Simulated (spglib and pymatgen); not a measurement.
## ZnIn3AsSe4: a form to analyse

An unreduced description of a crystal follows.

```cif
data_AsIn3Se4Zn
_chemical_formula_sum 'As1 In3 Se4 Zn1'
_space_group_name_H-M_alt 'P 1'
_space_group_IT_number 1
_cell_length_a 5.97615
_cell_length_b 11.12691
_cell_length_c 11.14659
_cell_angle_alpha 94.505
_cell_angle_beta 36.539
_cell_angle_gamma 122.458
loop_
_space_group_symop_operation_xyz
  'x, y, z'
loop_
_atom_site_label
_atom_site_type_symbol
_atom_site_fract_x
_atom_site_fract_y
_atom_site_fract_z
_atom_site_occupancy
As1 As 0.64034 0.30923 0.71110 1
In1 In 0.12364 0.40523 0.29430 1
In2 In 0.53804 0.61183 0.49270 1
In3 In 0.36074 0.01983 0.88710 1
Se1 Se 0.53374 0.72243 0.06170 1
Se2 Se 0.11394 0.51813 0.89010 1
Se3 Se 0.28574 0.10033 0.48260 1
Se4 Se 0.87454 0.91723 0.30490 1
Zn1 Zn 0.72534 0.21483 0.09270 1
```

### Question
Reduce this cell to its standard setting and name the space group.

### Answer
Triclinic, point group 1, Pearson symbol aP9; the primitive cell holds 9 atoms. Sites, in one of the equivalent choices of origin:

Space group P1 (No. 1); a = 5.976 Å, b = 7.275 Å, c = 7.319 Å, α = 80.09°, β = 66.01°, γ = 65.82°

| atom | site | symmetry | x | y | z |
|---|---|---|---|---|---|
| Zn | 1a | 1 | 0.9872 | 0.0035 | 0.9984 |
| In | 1a | 1 | 0.3967 | 0.3955 | 0.8080 |
| In | 1a | 1 | 0.6120 | 0.6029 | 0.1934 |
| In | 1a | 1 | 0.8029 | 0.8005 | 0.6014 |
| As | 1a | 1 | 0.4262 | 0.7163 | 0.9040 |
| Se | 1a | 1 | 0.6462 | 0.9181 | 0.2960 |
| Se | 1a | 1 | 0.8699 | 0.1042 | 0.6951 |
| Se | 1a | 1 | 0.0520 | 0.2789 | 0.1129 |
| Se | 1a | 1 | 0.2570 | 0.4801 | 0.4908 |

The structure is the DFT-relaxed one (GGA, GGA+U or r2SCAN) of Materials Project entry mp-1215418. (spglib and pymatgen; tolerance 0.01 Å.)
